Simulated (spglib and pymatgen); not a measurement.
Simulated powder pattern, Fe Kα, λ = 1.93735 Å (kinematic, ideal powder, no thermal factors, no anomalous dispersion; the 14 strongest lines at most, above 1 %, up to 2θ = 90°):

```json
[
 {"2θ (°)": "12.48", "I/Imax (%)": "16"},
 {"2θ (°)": "25.88", "I/Imax (%)": "16"},
 {"2θ (°)": "28.07", "I/Imax (%)": "34"},
 {"2θ (°)": "33.43", "I/Imax (%)": "19"},
 {"2θ (°)": "35.76", "I/Imax (%)": "93"},
 {"2θ (°)": "36.38", "I/Imax (%)": "100"},
 {"2θ (°)": "38.02", "I/Imax (%)": "14"},
 {"2θ (°)": "38.07", "I/Imax (%)": "56"},
 {"2θ (°)": "48.45", "I/Imax (%)": "30"},
 {"2θ (°)": "53.22", "I/Imax (%)": "17"},
 {"2θ (°)": "55.26", "I/Imax (%)": "32"},
 {"2θ (°)": "58.03", "I/Imax (%)": "14"},
 {"2θ (°)": "71.53", "I/Imax (%)": "20"},
 {"2θ (°)": "73.05", "I/Imax (%)": "20"}
]
```

Question: Pick the candidate that matches the pattern.
A. Ba2Bi3, Immm (No. 71), a = 4.8061 Å, b = 8.0320 Å, c = 10.2905 Å, α = β = γ = 90.00°
B. Li3Bi, Fm-3m (No. 225), a = b = c = 6.6910 Å, α = β = γ = 90.00°
C. Bi2Te3, R-3m, hexagonal axes (No. 166), a = b = 4.4181 Å, c = 32.2573 Å, α = β = 90.00°, γ = 120.00°
D. Ba5Bi3, P6₃/mcm (No. 193), a = b = 10.2889 Å, c = 7.9888 Å, α = β = 90.00°, γ = 120.00°

Answer: D, Ba5Bi3, P6₃/mcm (No. 193), a = b = 10.2889 Å, c = 7.9888 Å, α = β = 90.00°, γ = 120.00°

Other candidates: Ba2Bi3, DFT-relaxed, Materials Project mp-569529; Li3Bi, DFT-relaxed, Materials Project mp-23222; Bi2Te3, DFT-relaxed, Materials Project mp-34202.

The structure is the DFT-relaxed one (GGA, GGA+U or r2SCAN) of Materials Project entry mp-29621. Worked out with spglib and pymatgen to 0.01 Å.
